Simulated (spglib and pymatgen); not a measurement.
This cell was written in a non-standard basis with a shifted origin.

```cif
data_Ge4O4Sr12
_chemical_formula_sum 'Ge4 O4 Sr12'
_space_group_name_H-M_alt 'P 1'
_space_group_IT_number 1
_cell_length_a 10.11515
_cell_length_b 7.16585
_cell_length_c 12.40466
_cell_angle_alpha 125.287
_cell_angle_beta 65.843
_cell_angle_gamma 135.107
loop_
_space_group_symop_operation_xyz
  'x, y, z'
loop_
_atom_site_label
_atom_site_type_symbol
_atom_site_fract_x
_atom_site_fract_y
_atom_site_fract_z
_atom_site_occupancy
Ge1 Ge 0.63523 0.55026 0.68966 1
Ge2 Ge 0.14611 0.56114 0.68966 1
Ge3 Ge 0.64611 0.11054 0.18966 1
Ge4 Ge 0.13523 0.09966 0.18966 1
O1 O 0.64067 0.83040 0.43966 1
O2 O 0.14067 0.83040 0.43966 1
O3 O 0.14067 0.33040 0.93966 1
O4 O 0.64067 0.33040 0.93966 1
Sr1 Sr 0.85923 0.29888 0.40893 1
Sr2 Sr 0.42211 0.36192 0.47039 1
Sr3 Sr 0.35923 0.79904 0.47039 1
Sr4 Sr 0.35923 0.23758 0.90893 1
Sr5 Sr 0.85923 0.86034 0.97039 1
Sr6 Sr 0.92211 0.42322 0.97039 1
Sr7 Sr 0.92211 0.86176 0.40893 1
Sr8 Sr 0.69981 0.14958 0.68966 1
Sr9 Sr 0.19981 0.62950 0.18966 1
Sr10 Sr 0.08153 0.03130 0.68966 1
Sr11 Sr 0.42211 0.80046 0.90893 1
Sr12 Sr 0.58153 0.51122 0.18966 1
```

Task: Determine the space group and list the independent atoms.

Result: Orthorhombic, point group mmm, Pearson symbol oP20; the primitive cell holds 20 atoms. Sites, in one of the equivalent choices of origin:

Space group Pnma (No. 62); a = 7.166 Å, b = 10.126 Å, c = 7.139 Å, α = 90.00°, β = 90.00°, γ = 90.00°

| atom | site | symmetry | x | y | z |
|---|---|---|---|---|---|
| Sr | 8d | 1 | 0.2194 | 0.0307 | 0.7814 |
| Sr | 4c | .m. | 0.0100 | 0.2500 | 0.4409 |
| Ge | 4c | .m. | 0.0247 | 0.7500 | 0.0054 |
| O | 4b | -1 | 0.0000 | 0.0000 | 0.5000 |

The structure is the DFT-relaxed one (GGA, GGA+U or r2SCAN) of Materials Project entry mp-30950. Worked out with spglib and pymatgen to 0.01 Å.
